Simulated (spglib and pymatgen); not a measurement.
HgPdF₄: a form to analyse

```yaml
crystal:
  lattice:
    - [5.63743, 0.00000, 0.00000]
    - [0.00000, 5.57268, 0.00000]
    - [-0.05173, 0.00000, 5.57405]
  atoms:
    - { symbol: Hg, position: [0.50000, 0.50000, 0.00000] }
    - { symbol: Hg, position: [0.50000, 0.00000, 0.50000] }
    - { symbol: Pd, position: [0.00000, 0.50000, 0.50000] }
    - { symbol: Pd, position: [0.00000, 0.00000, 0.00000] }
    - { symbol: F, position: [0.15347, 0.17179, 0.67581] }
    - { symbol: F, position: [0.84653, 0.82821, 0.32419] }
    - { symbol: F, position: [0.84653, 0.67179, 0.82419] }
    - { symbol: F, position: [0.15347, 0.32821, 0.17581] }
    - { symbol: F, position: [0.32916, 0.84563, 0.14636] }
    - { symbol: F, position: [0.67084, 0.15437, 0.85364] }
    - { symbol: F, position: [0.67084, 0.34563, 0.35364] }
    - { symbol: F, position: [0.32916, 0.65437, 0.64636] }
```

Question: Give the reciprocal lattice vectors (with 2π) and the volume of the Brillouin zone.

Answer: rows in 1/Å:
```
1.1145  0.0000  0.0103
0.0000  1.1275  0.0000
0.0000  0.0000  1.1272
```

Zone volume 1.417 Å⁻³.

Question: How many irreducible k-points remain of a Γ-centred 8×8×8 mesh, with time reversal?

Answer: 170 of 512.

Coordinates from mp-1224125 of the Materials Project (computed, not measured). By spglib and pymatgen, symprec 0.01 Å.
